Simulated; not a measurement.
Checking a run of the unnamed code on a (110) slab of Ni3Si (cut from a parent of space group no. 221; 12 atoms in the cell). The aim is a self-consistent single point with DFT, PBE, plane waves, PAW files.

Cell that was meant: a = 3.5876 Å, b = 5.0736 Å, c = 20.2049 Å, α = 90.00°, β = 90.00°, γ = 90.00°.

Part of the input:

Input for the unnamed code:
```yaml
    - { symbol: Ni, position_ang: [1.793786, 1.902597, 11.963907] }
    - { symbol: Ni, position_ang: [1.793786, 4.439393, 11.963907] }
    - { symbol: Ni, position_ang: [0.000000, 0.634199, 13.204892] }
basis:
  ecutwfc: 125.0 eV
kpoints:
  mp_grid:
    grid: [8, 5, 1]
```

Log, with long lists cut:

```
   [... lines left out ...]
Bands: 105, of which v1, the nominal top of the filled ones, is band 87 counted from 1 (86 counted from 0)
Symmetry: 4 space group operations
Space group: Pmm2 (ITA 25), of the structure as read, at distance tolerance 7.2e-5 Å
k-points: 15 of 40
Initial density: superposition of atomic densities (neutral atoms: chi_scale 0, normalization atom)
Initial wavefunctions: pseudopotential atomic-orbital guess
Eigensolver: davidson
Functional: x = pbe(κ = 0.804, μ = 0.2195149727645171), c = pbe(β = 0.06672455060314922)
SCF iter   1: F=—  HF=-53274.799114 eV  |F-HF|=—  |Δ(HF+E_count)|=         —  Δρ=1.20e0  dr2=4.62e3  ethr=3.10e-3  ⟨swp⟩=11.3  Hψ=9528  notcnv=0
all-band conjugate gradients solve this SCF's bands
preconditioner: auto → LDOS
SCF iter   2: F=—  HF=-52849.477572 eV  |F-HF|=—  |Δ(HF+E_count)|=    4.25e2  S|Δr|=    0.00e0  Δρ=8.00e-1  dr2=1.32e3  ethr=3.10e-3  ⟨swp⟩=20.1  Hψ=24948  notcnv=0  defer=105
   [... lines left out ...]
SCF iter  17: F=—  HF=-52218.496208 eV  |F-HF|=—  |Δ(HF+E_count)|=   7.94e-8  S|Δr|=    0.00e0  Δρ=2.52e-5  dr2=1.95e-6  ethr=4.97e-10  ⟨swp⟩=3.2  Hψ=2631  notcnv=0  defer=127  recentre
SCF iter  18: F=—  HF=-52218.496208 eV  |F-HF|=—  |Δ(HF+E_count)|=   7.13e-8  S|Δr|=    0.00e0  Δρ=3.39e-6  dr2=1.72e-7  ethr=4.97e-10  ⟨swp⟩=3.1  Hψ=2541  notcnv=0  defer=127
SCF iter  19: F=-52218.496207 eV  HF=-52218.496207 eV  |F-HF|=6.34e-9  |Δ(HF+E_count)|=   7.09e-9  S|Δr|=    0.00e0  Δρ=1.25e-6  dr2=9.29e-9  ethr=5.75e-11  ⟨swp⟩=25.6  Hψ=12128  notcnv=0
SCF 1 converged in 19 iterations: F = -52218.496207 eV  dr2 = 9.29e-9
Stability not checked (fill_not_monotonic)
Free energy (F): -52218.496207 eV
Internal energy: -52218.492809 eV  (E = F + TS)
E sigma→0 (E₀):  -52218.495075 eV
Entropy (-TS):   -0.003399 eV (-0.283 meV/atom)
Fermi energy:    -1.084378 eV
--- Forces (eV/Å), atoms counted from 1 ---
  atom   1  Si    -0.00000000     0.00000000    -0.62141644
  atom   2  Si    -0.00000000     0.00000000    -0.40049071
  atom   3  Si     0.00000000     0.00000000     2.49445534
   [... lines left out ...]
  atom  12  Ni     0.00000000     0.00000000    20.34486083
--- Stress (GPa, compression-positive) ---
       88.358166       0.000000       0.000000
        0.000000     108.942295       0.000000
        0.000000       0.000000      62.906476
  P = ⅓ Tr σ = 86.7356 GPa (867.356 kbar)
  The stress holds the Pulay correction. Without it, at fixed plane waves, as pw.x and ABINIT print it: P = -3015.3162 GPa
```

Problem. Is anything amiss in this input, and did it matter?

Solution. The run is not sound. The fault is a basis or grid far too coarse for these potentials. Far below the cutoff that the potentials were made for, the basis cannot represent the orbitals near the nuclei, and energies, forces and above all the stress go wrong. To fix it, restore the cutoff that the potentials need and check convergence. The run converged in 19 iterations without an error; against the sound input the free energy rises by 187 eV/atom and the largest force goes from 1.409 to 20.34 eV/Å.

The sound input it was made from differs as follows (other fixes are possible):
```diff
-basis:
-  ecutwfc: 125.0 eV
```

With that input, the run converged in 20 iterations: free energy E − TS (on the zero of these files) -54464.7098 eV; Fermi level (on the code's own zero) 3.22 eV; pressure averaged over the cell with its vacuum -5.35 GPa; largest force (vector length) 1.409 eV/Å (DFT, PBE, plane waves, PAW files).

On the sound input: the starting cell has typed, rounded lattice constants, without a prior relaxation at this level. The slab is cut from that crystal, and its faces are unrelaxed. Its lattice was rescaled in the plane by a random factor within 2.5 % of one. Spin polarisation is off. The two faces of this cut differ, and no dipole correction was used. Forces in this geometry exceed 1 eV/Å.
